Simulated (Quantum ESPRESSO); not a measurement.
# Convergence series on a (001) slab of As (cut from a parent of space group no. 166; 6 atoms in the cell)

```xyz
6
Lattice="3.6861 0.0000 0.0000 -1.8431 3.1923 0.0000 0.0000 0.0000 18.6925" Properties=species:S:1:pos:R:3 pbc="T T T"
As     0.0000     0.0000    13.6925
As     1.8431     1.0641    12.4086
As     1.8431     1.0641     6.2838
As     0.0000     2.1282     5.0000
As     0.0000     2.1282     9.9881
As     0.0000     0.0000     8.7043
```

Level of theory: LDA (PZ), GBRV 1.5 ultrasoft (LDA) pseudopotentials (plane waves; Quantum ESPRESSO 7.5).

The starting cell comes from a database of computed structures (which also holds hypothetical and non-ambient phases and stackings), without a prior relaxation at this level. The slab is cut from that crystal, and its faces are unrelaxed. Its lattice was rescaled in the plane by a random factor within 2.5 % of one. Spin polarisation is off, though cut faces can carry moments; the slab shows no gap.

Held fixed: ecutwfc = 40 Ry; ecutrho = 200 Ry; occupations = smearing; smearing = cold; degauss = 0.0036749 Ry; mixing_mode = local-TF; potentials = {As: as_lda_v1.uspp.F.UPF}; K_POINTS = automatic 7 7 1 0 0 0; tefield = true; dipfield = true; edir = 3; emaxpos = 0.97; eopreg = 0.05; eamp = 0; mixing_beta = 0.3.

ΔF is the free energy per atom less that of the last row (7.3e-14 Ry).

The series runs over conv_thr = 0.0073 Ry; 0.00073 Ry; 7.3e-05 Ry; 7.3e-06 Ry; 7.3e-07 Ry; 7.3e-08 Ry; 7.3e-10 Ry; 1e-10 Ry; 7.3e-12 Ry; 7.3e-14 Ry.

Question: From which setting on does the energy stay within 0.5 meV/atom of the last one?

Answer: From conv_thr = 7.3e-05 Ry on; the one before it is off by 0.99 meV/atom.

Question: From which setting on does the largest force stay within 0.02 eV/Å of the last one?

Answer: From conv_thr = 0.00073 Ry on; the one before it is off by 0.049 eV/Å. The value it settles on is 0.558 eV/Å at this level of theory and with the other settings as held.

```tsv
conv_thr	ΔF (meV/atom)	largest force (eV/Å)	iterations	rough core time (s)
0.0073 Ry	3.0	0.607	3	20
0.00073 Ry	0.99	0.571	4	30
7.3e-05 Ry	0.11	0.561	7	50
7.3e-06 Ry	0.01	0.554	9	50
7.3e-07 Ry	0.00	0.557	12	80
7.3e-08 Ry	0.00	0.558	13	80
7.3e-10 Ry	0.00	0.558	17	100
1e-10 Ry	0.00	0.558	18	100
7.3e-12 Ry	0.00	0.558	20	100
7.3e-14 Ry	0.00	0.558	24	100
```
